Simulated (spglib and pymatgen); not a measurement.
TbSnPt2 in P6₃/mmc

Space group P6₃/mmc (No. 194); a = b = 4.531 Å, c = 9.113 Å, α = β = 90.00°, γ = 120.00°

| atom | site | symmetry | x | y | z |
|---|---|---|---|---|---|
| Tb | 2c | -6m2 | 0.3333 | 0.6667 | 0.2500 |
| Sn | 2a | -3m. | 0.0000 | 0.0000 | 0.0000 |
| Pt | 4f | 3m. | 0.6667 | 0.3333 | 0.0885 |

Problem. Do the factor-group analysis of the Γ-point phonons.

Solution. Point group 6/mmm, 8 atoms in the primitive cell, 24 modes. Γ = A1g + 2B1g + E1g + 2E2g + 3A2u + 2B2u + 3E1u + 2E2u. Acoustic: A2u + E1u. IR active: 2A2u + 2E1u. Raman active: A1g + E1g + 2E2g. Silent: 2B1g + 2B2u + 2E2u. (Labels as in phonopy's character tables, standard setting.)

Problem. Can this crystal be polar, piezoelectric or chiral, and how many independent tensor components has it?

Solution. 
| Property | Value |
|---|---|
| Point group | 6/mmm |
| Centre of inversion | yes |
| Chiral (Sohncke) group | no |
| Spontaneous polarisation | forbidden |
| Dielectric tensor | 2 independent; non-zero ε11, ε22, ε33 |
| Piezoelectric tensor | all zero |
| Elastic tensor | 5 independent; non-zero C11, C12, C13, C22, C23, C33, C44, C55, C66 |

(Cartesian frame: a along x, b in the xy plane; Voigt indices.)

Coordinates from mp-1078626 of the Materials Project (computed, not measured). Analysis: spglib and pymatgen, 0.01 Å.
